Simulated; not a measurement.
Band structure of NaI (P1, 2 atoms in the cell).

```
CELL_PARAMETERS angstrom
      0.00000     3.21866     3.21866
      3.21866     0.00000     3.21866
      3.21866     3.21866     0.00000
ATOMIC_POSITIONS crystal
  Na 0.00380 0.99879 0.99524
  I  0.49620 0.50121 0.50476
```

Level of theory: PBE (plane waves, PAW).

Settings: basis.ecutwfc = 420 eV; kpoints.mp_grid.grid = 5 5 5; hamiltonian.xc = pbe; hamiltonian.pseudopotentials = {kind: paw} (the program's default PAW files); scf.occupations.method = fermi_dirac; scf.occupations.width = 0.02 eV; kpoints.band_path.npoints = 8.

The starting cell comes from a database of computed structures (which also holds hypothetical and non-ambient phases and stackings), without a prior relaxation at this level. Its atoms were displaced at random from the sites of space group no. 225. Spin-orbit coupling is off.

Question: Predict the gap along the standard path and the places of the band edges.

Answer: The gap along the path is 3.69 eV, direct at Γ to within 0.01 eV.

Levels in eV from the top of the valence band on the path, bands 10 to 16:
| point | 10 | 11 | 12 | 13 | 14 | 15 | 16 |
|---|---|---|---|---|---|---|---|
| Γ | -11.06 | 0.00 | 0.00 | 0.00 | 3.69 | 7.96 | 7.96 |
| X | -10.65 | -1.95 | -0.77 | -0.77 | 4.51 | 5.54 | 9.98 |
| W | -10.64 | -1.45 | -1.45 | -0.96 | 5.87 | 7.52 | 7.52 |
| K | -10.65 | -1.68 | -1.38 | -0.62 | 5.23 | 6.71 | 8.77 |
| L | -10.73 | -2.24 | -0.29 | -0.29 | 5.10 | 7.48 | 7.48 |
| U | -10.65 | -1.68 | -1.38 | -0.62 | 5.23 | 6.71 | 8.77 |

Keys are those of the program.
